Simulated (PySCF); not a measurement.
A series of substituents X on one scaffold: benzene 1,4. Isolated molecules, 0 K electronic values unless said otherwise. One relaxed conformer stands for each flexible species; it need not be the lowest. Strings in code marks are SMILES.

The S1 excitation (TDA) from two functionals at the same geometries (B3LYP-D3(BJ)/def2-SVP), both in PySCF: PBE-D3(BJ)/def2-SVP and B3LYP-D3(BJ)/def2-SVP. B3LYP has the VWN-RPA correlation part, as in Gaussian. Excitations are Tamm–Dancoff values on a coarser integration grid. The basis has no diffuse functions, so Rydberg states are missing or too high.

```json
[
 {"species": "X = fluoro (`Fc1ccc(F)cc1`)", "B3LYP-D3(BJ)/def2-SVP (eV)": "5.30"},
 {"species": "X = ethynyl (`C#Cc1ccc(C#C)cc1`)", "B3LYP-D3(BJ)/def2-SVP (eV)": "4.73"},
 {"species": "X = trifluoromethyl (`FC(F)(F)c1ccc(C(F)(F)F)cc1`)", "B3LYP-D3(BJ)/def2-SVP (eV)": "5.35"},
 {"species": "X = formyl (`C(=O)c1ccc(cc1)C=O` (O–C–C–C torsion 0°, C–C–C–O torsion 180°))", "B3LYP-D3(BJ)/def2-SVP (eV)": "3.36"},
 {"species": "X = boryl (`Bc1ccc(B)cc1`)", "B3LYP-D3(BJ)/def2-SVP (eV)": "4.00"},
 {"species": "X = hydroxy (`Oc1ccc(cc1)O` (H–O–C–C torsion 0°, C–C–O–H torsion -180°))", "B3LYP-D3(BJ)/def2-SVP (eV)": "4.83"}
]
```

Task: What does PBE-D3(BJ)/def2-SVP give for each?

Result: 
- X = fluoro (`Fc1ccc(F)cc1`): 5.03
- X = ethynyl (`C#Cc1ccc(C#C)cc1`): 4.39
- X = trifluoromethyl (`FC(F)(F)c1ccc(C(F)(F)F)cc1`): 5.14
- X = formyl (`C(=O)c1ccc(cc1)C=O` (O–C–C–C torsion 0°, C–C–C–O torsion 180°)): 2.61
- X = boryl (`Bc1ccc(B)cc1`): 3.66
- X = hydroxy (`Oc1ccc(cc1)O` (H–O–C–C torsion 0°, C–C–O–H torsion -180°)): 4.49
Over these rows, drawn at random from the members with no instability flagged (it was tested for open shells, ions and some series alone), PBE minus B3LYP-D3(BJ): mean -0.38 eV, from -0.75 eV to -0.20 eV.
